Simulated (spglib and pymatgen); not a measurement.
```cif
data_Al2F10V2
_chemical_formula_sum 'Al2 V2 F10'
_space_group_name_H-M_alt 'Immm'
_space_group_IT_number 71
_space_group_name_Hall '-I 2 2'
_cell_length_a 3.60071
_cell_length_b 6.33037
_cell_length_c 7.71954
_cell_angle_alpha 90.000
_cell_angle_beta 90.000
_cell_angle_gamma 90.000
loop_
_atom_site_label
_atom_site_type_symbol
_atom_site_symmetry_multiplicity
_atom_site_Wyckoff_symbol
_atom_site_fract_x
_atom_site_fract_y
_atom_site_fract_z
_atom_site_occupancy
Al1 Al 2 c 0.00000 0.00000 0.50000 1
V1 V 2 a 0.00000 0.00000 0.00000 1
F1 F 4 h 0.50000 0.20468 0.00000 1
F2 F 4 i 0.00000 0.00000 0.26816 1
F3 F 2 d 0.00000 0.50000 0.00000 1
```

Question: Do the factor-group analysis of the Γ-point phonons.

Answer: Point group mmm, 7 atoms in the primitive cell, 21 modes. Γ = 2Ag + B1g + B2g + 2B3g + 5B1u + 5B2u + 5B3u. Acoustic: B1u + B2u + B3u. IR active: 4B1u + 4B2u + 4B3u. Raman active: 2Ag + B1g + B2g + 2B3g. Silent: none. (Labels as in phonopy's character tables, standard setting.)

Coordinates from mp-1248567 of the Materials Project (computed, not measured). Analysis: spglib and pymatgen, 0.01 Å.
